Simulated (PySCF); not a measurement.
Gas-phase reaction: C6H6 + 2 H → 2 C3H4 (propyne)

Energies from PySCF, thermal terms from the rigid-rotor harmonic-oscillator model, ideal gas at 1 bar. 'Table' is the NASA 1993 thermochemical table (part measured, part estimated). † marks an energy on the PBE0/def2-TZVP geometry and frequencies. MP2 and CCSD(T) freeze the core. Open shells (unrestricted): H (multiplicity 2); the rest are closed-shell singlets. B3LYP is the form with VWN-RPA correlation. MP2 isn't extrapolated to the basis-set limit. CCSD(T) isn't extrapolated to the basis-set limit.

Levels: a) ωB97M-V/def2-TZVP†; b) MP2/def2-SVP†; c) CCSD(T)/def2-SVP†; d) LDA/def2-TZVP†; e) B3LYP/def2-TZVP†.

Order the levels by the distance of their ΔH°(298 K) from the table for this reaction, closest first.

e (-3 kJ), a (+16 kJ), c (+37 kJ), d (+57 kJ), b (+73 kJ)

The table gives -150 kJ. The order holds for this reaction alone, and for the 1993 entries, some of which have been revised since.
